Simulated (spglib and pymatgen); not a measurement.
# LaSi2Ru3: one structure

A powder of LaSi2Ru3 is hexagonal.

Simulated powder pattern, Cu Kα1, λ = 1.54056 Å (kinematic, ideal powder, no thermal factors, no anomalous dispersion; the 18 strongest lines at most, above 1 %, up to 2θ = 90°):

| 2θ (°) | I/Imax (%) |
|---|---|
| 25.48 | 6.8 |
| 30.81 | 6.6 |
| 31.17 | 73 |
| 35.73 | 100 |
| 40.40 | 71 |
| 44.40 | 26 |
| 52.35 | 16 |
| 55.01 | 28 |
| 61.36 | 20 |
| 64.19 | 25 |
| 65.00 | 33 |
| 70.24 | 2.0 |
| 73.08 | 12 |
| 75.68 | 11 |
| 81.37 | 4.0 |
| 85.57 | 4.1 |
| 87.35 | 22 |
| 89.49 | 7.5 |

Assign Miller indices and find the cell.

Centring P, a = 5.799 Å, b = 5.799 Å, c = 3.492 Å, α = 90.00°, β = 90.00°, γ = 120.00°. Lines: 25.48° (0001), 30.81° (1 1 -2 0), 31.17° (1 0 -1 1), 35.73° (2 0 -2 0), 40.40° (1 1 -2 1), 44.40° (2 0 -2 1), 52.35° (0002), 55.01° (2 1 -3 1), 61.36° (3 0 -3 1), 64.19° (2 2 -4 0), 65.00° (2 0 -2 2), 70.24° (2 2 -4 1), 73.08° (3 1 -4 1), 75.68° (4 0 -4 0), 81.37° (4 0 -4 1), 85.57° (1 0 -1 3), 87.35° (2 2 -4 2), 89.49° (3 2 -5 1). The structure behind the pattern has space group P6/mmm (No. 191); the lines alone need not fix it.

The structure is the DFT-relaxed one (GGA, GGA+U or r2SCAN) of Materials Project entry mp-569482. (spglib and pymatgen; tolerance 0.01 Å.)
